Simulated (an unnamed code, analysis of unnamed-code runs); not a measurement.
# Moving an added electron between Cr sites in CaCrF6 (P-1), part 3 of 3

Aim: the energy barrier that a trapped electron meets when it moves from one Cr atom to another one nearby in CaCrF6 (P-1). The model is a cell of 64 host atoms.

unnamed code; plane-wave PAW DFT, PBEsol+U; relaxation of all atoms of a supercell at fixed charge in a uniform background; PAW set soft_1.

So far. Step 3 (The electron on the first site): The largest changes of the moments are 0.71 μB on Cr58, 0.02 μB on Cr42 and 0.01 μB on Cr50. The largest part sits on the chosen site. Step 4 (The electron on the second site): The largest changes of the moments are 0.71 μB on Cr26, 0.02 μB on Cr42 and 0.01 μB on Cr50. The largest part sits on the chosen site.

## Step 5: Points on the line between the two structures

Level of this step: plane-wave PAW DFT, PBEsol+U; single point of a supercell at fixed charge in a uniform background; PAW set soft_1 (unnamed code).

All atoms move on the straight line between the two relaxed structures, 3.25 amu^1/2 Å long in mass-weighted terms. Each point starts from the state of the point before, once from either end, so that both localised states can be followed; the midpoint is also started with the carrier shared.

File A.x0500/input.yaml:

```yaml
crystal:
  lattice:
    - [10.86144873, 0.00289863, 0.00702724]
    - [5.4276083, 9.41024818, 0.01129686]
    - [5.42423019, 3.1281489, 9.45667513]
  atoms:
    - { symbol: Ca, position: [0.246331, 0.25223, 0.25343] }
    - { symbol: Cr, position: [5.0e-05, -0.00051, 0.00063], spin: 2.0 }
[... 9 atom lines left out ...]
    - { symbol: F, position: [0.110241, 0.330506, 0.614909] }
[... 3 atom lines left out ...]
    - { symbol: F, position: [0.33146, 0.443883, 0.6159] }
[... 4 atom lines left out ...]
    - { symbol: F, position: [0.168572, 0.555224, 0.385124] }
    - { symbol: F, position: [0.389957, 0.668628, 0.386379] }
[... 3 atom lines left out ...]
    - { symbol: Cr, position: [4.6e-05, 0.499492, 0.50063], spin: 2.0 }
[... 31 atom lines left out ...]
    - { symbol: Cr, position: [0.50005, 0.49949, 0.50063], spin: 3.0 }
[... 5 atom lines left out ...]
    - { symbol: F, position: [0.836779, 0.940686, 0.61309] }
total_charge: -1
basis:
  ecutwfc: 420
  xc_grid: 2
hamiltonian:
  xc: pbesol
  hubbard:
    sites: [{ species: Cr, l: d, u_eff: 4.5 }]
    projectors: ortho-atomic
  pseudopotentials: { kind: paw, paw: { folder: soft_1 }, xc_functional: pbe }
kpoints:
  mp_grid: { grid: [1, 1, 1] }
magnetization:
  spin_polarized: true
  initial_magnetization: 17
  spin_locking: { lock_magnetization: hard }
scf:
  occupations: { method: fermi_dirac, width: 0.01 }
  max_iter: 120
  lower_state_search: "off"
output:
  forces: true
  eigenvalues: true
  eigenstates: { localisation: true }
  write_density: true
  write_potential: true
  volumetric_format: npy
checkpoint:
  read: "../A.x0375.run"
  write: "../A.x0500.run"
  compress: false
  write_wavefunctions: true
  write_every: 100000
```

Run with:

```console
> dft run input.yaml --threads 4 --pin off --max-ram 17899MiB --backend cpu --events-out ev --progress --plain --runs-dir out
```

Numbers of over 12 decimals in the logs are rounded to 6 here.

Output:

```text
[...]
Warning: the atoms were moved onto the symmetric positions of the space group found under crystal.symmetry.tolerance 1.0e-5 (fractional; [...]
Warning: checkpoint.read: the run can stay near the saved state's solution: 56 site(s) moved relative to the saved geometry (max |Δs| = 1.756e-3 fractional); [...]
[...]
Crystal: 64 atoms, lattice volume = 965.785 Å³
Basis set: ecut = 420 eV, 18849 PW (Γ), exchange–correlation on 150×150×160 points (8 copies of the dense FFT grid, shifted against one another)
Bands: 337, of which v1, the nominal top of the filled ones, is band 265 counted from 1 (264 counted from 0)
Symmetry: 2 space group operations
[...]
k-points: 1
[...]
Starting moments: Σ|m| = 17 μB on 8 of 64 sites; this step starts from the density that it was given
[...]
SCF iter  39: F=-79594.103671 eV  HF=-79594.103671 eV  |F-HF|=3.14e-9  |Δ(HF+E_count)|=   1.89e-9  Δρ=7.20e-7 (↑7.20e-7 ↓1.35e-7)  dr2=6.32e-9  dr2_m=1.22e-9  M=17.000 μB ∫|m|=19.497 μB  ethr=3.57e-12  ⟨swp⟩=4.0  Hψ=2808  notcnv=0
SCF 1 converged in 39 iterations: F = -79594.103671 eV  dr2 = 6.32e-9
[...]
SCF converged after 39 iterations
[...]
an eigenvalue changed by more than its tolerance at an iteration that met the thresholds in force, so the SCF went on 1 time: the last check found none over its tolerance
Magnetization: 17.0000 μB (273.0000 up, 256.0000 down)
Absolute magnetization: 19.5751 μB (∫|ρ↑−ρ↓|, with the PAW one-centre terms)
[...]
Per-site moments (μB) at R_I (Å): [(0.000607992, 0.907576), (1.676339, 0.753596), (-0.00568788, 0.758702), [... 61 left out ...]
Free energy (F): -79594.103671 eV
[...]
Internal energy: -79594.102757 eV  (E = F + TS)
E sigma→0 (E₀):  -79594.103214 eV
Entropy (-TS):   -0.000914 eV (-0.014 meV/atom)
Fermi energy:    2.055737 (↑ 2.055737, ↓ 2.169101) eV
[...]
--- Forces (eV/Å), atoms counted from 1 ---
  atom   1  Ca    -0.00814045     0.02097909     0.04171322
  atom   2  Cr     0.00000000     0.00000000     0.00000000
  [... 6 atoms left out ...]
  atom   9  Ca    -0.02471738     0.00702807    -0.02291283
  [... 2 atoms left out ...]
  atom  12  F      0.03576544     0.00575105     0.00628795
  [... 3 atoms left out ...]
  atom  16  F      0.02923908    -0.00020604    -0.03935911
  atom  17  Ca     0.01818351    -0.00748450     0.02285811
  [... 3 atoms left out ...]
  atom  21  F     -0.02760005    -0.00113102     0.04180190
  atom  22  F     -0.03738673    -0.00442212    -0.00924238
  [... 3 atoms left out ...]
  atom  26  Cr     0.00000000     0.00000000     0.00000000
  [... 12 atoms left out ...]
  atom  39  F     -0.00173889    -0.04137490    -0.03630426
  [... 18 atoms left out ...]
  atom  58  Cr     0.00000000     0.00000000     0.00000000
  atom  59  F      0.00374150     0.04078997     0.03508938
  [... 5 atoms left out ...]
  max |Σ_I F_I| component: 1.73e-17 eV/Å
--- Band table (eV) ---
[...]
Occupation matrices written to <dir>
```

Run time: 58 s. Hardware: 4 threads of Arm Neoverse V2, shared host; peak memory 2.1 GiB; 3.8 min of CPU time.

The column dr2 measures how far the density is from self-consistency, as an energy; F and HF (Harris–Foulkes) agree once it is small.

States next to the filling edge at the first k-point, on the run's own zero (eigenstates.tsv). The participation number counts the atoms that a state is spread over, of 64; bands count from 0.

| spin | band | energy (eV) | occupation | participation | largest share on | share |
| --- | --- | --- | --- | --- | --- | --- |
| down | 250 | 0.175 | 1.00 | 9.9 | F16 | 0.12 |
| down | 251 | 0.218 | 1.00 | 12.6 | F16 | 0.11 |
| down | 252 | 0.251 | 1.00 | 12.4 | F16 | 0.10 |
| down | 253 | 0.277 | 1.00 | 9.1 | F7 | 0.13 |
| down | 254 | 0.310 | 1.00 | 5.0 | F27 | 0.24 |
| down | 255 | 0.314 | 1.00 | 4.9 | F7 | 0.24 |
| down | 256 | 4.019 | 0.00 | 6.8 | Cr50 | 0.24 |
| down | 257 | 4.090 | 0.00 | 3.7 | Cr50 | 0.36 |
| down | 258 | 4.095 | 0.00 | 3.9 | Cr10 | 0.37 |
| down | 259 | 4.124 | 0.00 | 5.6 | Cr34 | 0.31 |
| down | 260 | 4.127 | 0.00 | 3.9 | Cr42 | 0.39 |
| up | 267 | 0.827 | 1.00 | 12.2 | Cr2 | 0.18 |
| up | 268 | 1.316 | 1.00 | 6.7 | Cr58 | 0.28 |
| up | 269 | 1.323 | 1.00 | 6.7 | Cr58 | 0.28 |
| up | 270 | 1.363 | 1.00 | 7.0 | Cr26 | 0.27 |
| up | 271 | 1.377 | 1.00 | 7.0 | Cr26 | 0.27 |
| up | 272 | 2.007 | 0.99 | 5.1 | Cr26 | 0.31 |
| up | 273 | 2.104 | 0.01 | 4.8 | Cr58 | 0.31 |
| up | 274 | 2.308 | 0.00 | 9.4 | Cr50 | 0.19 |
| up | 275 | 2.363 | 0.00 | 5.4 | Cr10 | 0.30 |
| up | 276 | 2.392 | 0.00 | 7.0 | Cr18 | 0.23 |
| up | 277 | 2.401 | 0.00 | 7.2 | Cr42 | 0.22 |

Under PBEsol+U (4.5 eV) at the zone centre alone, the highest filled state is spin up, spread over 5 of 64 atoms, and the lowest empty one, 0.10 eV above it, is spin up, spread over 5 of 64 atoms.

Spin density in the ac plane at fractional y = 0.500, through the centre, with atoms of Cr within 0.45 Å of it.

Values in e/Å³, 13 rows by 16 columns, each cell a mean:
```
0.9 0.2 0.0 0.0 0.0 0.0 0.0 0.5 0.9 0.2 0.0 0.0 0.0 0.0 0.0 0.5
0.0 0.0 0.0 0.0 0.0 0.0 0.0 0.0 0.0 0.0 0.0 0.0 0.0 0.0 0.0 0.0
0.0 0.0 0.0 0.0 0.0 0.0 0.0 0.0 0.0 0.0 0.0 0.0 0.0 0.0 0.0 0.0
0.0 0.0 0.0 0.0 0.0 0.0 0.0 0.0 0.0 0.0 0.0 0.0 0.0 0.0 0.0 0.0
0.0 0.0 0.0 0.0 0.0 0.0 0.0 0.0 0.0 0.0 0.0 0.0 0.0 0.0 0.0 0.0
0.4 0.0 0.0 0.0 0.0 0.0 0.1 0.6 0.4 0.0 0.0 0.0 0.0 0.0 0.1 0.6
2.1 0.2 0.0 0.0 0.0 0.0 0.1 1.4 2.1 0.2 0.0 0.0 0.0 0.0 0.1 1.3
0.3 0.1 0.0 0.0 0.0 0.0 0.0 0.1 0.3 0.1 0.0 0.0 0.0 0.0 0.0 0.1
0.0 0.0 0.0 0.0 0.0 0.0 0.0 0.0 0.0 0.0 0.0 0.0 0.0 0.0 0.0 0.0
0.0 0.0 0.0 0.0 0.0 0.0 0.0 0.0 0.0 0.0 0.0 0.0 0.0 0.0 0.0 0.0
0.0 0.0 0.0 0.0 0.0 0.0 0.0 0.0 0.0 0.0 0.0 0.0 0.0 0.0 0.0 0.0
0.0 0.0 0.0 0.0 0.0 0.0 0.0 0.0 0.0 0.0 0.0 0.0 0.0 0.0 0.0 0.0
1.3 0.1 0.0 0.0 0.0 0.0 0.1 1.1 1.3 0.1 0.0 0.0 0.0 0.0 0.1 1.1
```
Columns run along a (10.9 Å), rows up along c (11.3 Å). Atoms in or near the plane, at fractional coordinates: Cr at (0.00, 0.00), Cr at (0.00, 0.50), Cr at (0.50, 0.00), Cr at (0.50, 0.50).

Valence density in the ac plane at fractional y = 0.500, through the centre, with atoms of Cr within 0.45 Å of it. It is the smooth field of the valence electrons, not physical close to the nuclei.

Ten steps, logarithmic in the rise over the least value, from '0' (0 e/Å³) to '9' (17 e/Å³), each cell a mean:
```
9853332000001268974332100000147
5543454210000124543355310000013
2212355420000012221245531000001
1111123310000001111113321000001
0110000100000000110000110000000
0000000000000000000000000000000
0000000000000000000000000000000
1000000122100111000000122100111
1100000245421122100000135531112
2100000146642232210000025653223
6410000013443577521000012443367
9841100001122589962110000112379
9853332000001268973332100000147
5543455310000124553355420000013
2212356420000012221246531000001
1111134320000001211123431000001
0110001110000000110000110000000
0000000000000000000000000000000
0000000000000000000000000000000
1000000111100111000000012100111
1100000134421122100000124431112
2100000135542232210000024653223
6410000013443577521000012443367
9841100001122589962100000122379
```
Columns run along a (10.9 Å), rows up along c (11.3 Å). Atoms in or near the plane, at fractional coordinates: Cr at (0.00, 0.00), Cr at (0.00, 0.50), Cr at (0.50, 0.00), Cr at (0.50, 0.50).

Electrostatic potential energy in the ac plane at fractional y = 0.500, through the centre, with atoms of Cr within 0.45 Å of it. With pseudopotentials it is smooth inside the atoms' cores, unlike the true potential.

Values in eV, 13 rows by 16 columns, each cell a mean:
```
-28 -16  -4   3   9   9   5 -15 -28 -16  -4   3   9   9   5 -15
  1   2  -2  -7   8   9   9   7   1   2  -2  -7   8   9   9   7
  9   8   9   9   9   9   9   9   9   8   9   9   9   9   9   9
  9   9   9   9   9   9   9   9   9   9   9   9   9   9   9   9
  8   9   9   9  -1   0   6   6   8   9   9   9  -1   0   6   6
-12   5   9   9   2 -11  -6 -22 -12   5   9   9   2 -11  -6 -22
-28 -13   6   9   9   8  -1 -26 -29 -13   6   9   9   8  -1 -26
-14  -7 -10 -10   9   9   8   0 -13  -7 -10 -10   9   9   8   0
  8   7   7   2   8   9   9   9   8   7   7   2   8   9   9   9
  9   9   9   9   9   9   9   9   9   9   9   9   9   9   9   9
  9   9   9   9   8   8   8   8   9   9   9   9   8   8   8   8
  2   8   9   9  -2 -11   0  -7   2   8   9   9  -2 -11   0  -7
-26  -4   8   9   9   2  -8 -30 -26  -4   8   9   9   2  -8 -30
```
Columns run along a (10.9 Å; values clipped at the 3rd and 97th percentile), rows up along c (11.3 Å). Atoms in or near the plane, at fractional coordinates: Cr at (0.00, 0.00), Cr at (0.00, 0.50), Cr at (0.50, 0.00), Cr at (0.50, 0.50).

Free energies from the first end:

| started from | fraction | energy (eV) | moment change on Cr58 (μB) | on Cr26 (μB) |
| --- | --- | --- | --- | --- |
| first site | 0 | 0.000 | 0.71 | 0.01 |
| first site | 0.125 | 0.013 | 0.66 | 0.08 |
| first site | 0.25 | 0.030 | 0.59 | 0.21 |
| first site | 0.375 | 0.040 | 0.51 | 0.32 |
| first site | 0.5 | 0.043 | 0.42 | 0.42 |
| first site | 0.625 | 0.040 | 0.32 | 0.51 |
| second site | 0.875 | 0.012 | 0.08 | 0.66 |
| second site | 0.75 | 0.030 | 0.21 | 0.59 |
| second site | 0.625 | 0.040 | 0.32 | 0.51 |
| second site | 0.5 | 0.043 | 0.42 | 0.42 |
| second site | 0.375 | 0.040 | 0.51 | 0.32 |
| shared | 0.5 | 0.043 | 0.42 | 0.42 |
| second site | 1 | 0.000 | 0.01 | 0.70 |

## Step 6: What came out

```
distance of the two sites without the carrier : 5.43 Å
```

In words: The highest point of the line lies 0.04 eV above the first end, but there the electron is shared along a chain of sites and their images, so this is no barrier of a single pair, which may be higher, and the image-charge term need not cancel. The second site lies about half a repeat away: the first meets it and its image at 5.43 and 5.43 Å, so the cell models a chain, and nothing is concluded on the coupling of a single pair. No run compares the localised electron with one spread in the band, so its binding is unknown. The magnetic order was assumed and need not be the ground state. The total moment is locked, so a carrier of the other spin direction was not tried. The program's search for lower electronic states was switched off in all runs, so that each state is followed; none is shown to be the lowest at its structure. No image-charge correction is applied; it nearly cancels along the line while the charge stays localised. Limits: sampling at the zone centre alone can move energies of charged and open-shell states by tenths of an eV or more in cells of this size; gap and trapping depend on the U chosen (Cr d 4.5 eV).

[Logs are printed without paths, hosts, clocks, repeated set-up lines and the standing remarks that a program may print on its own settings, such as how far it seeks lower states.]

[Hosts, paths, dates, database ids (printed as entryN), source tags and the programs' standing remarks are cut or masked in the printed files.]
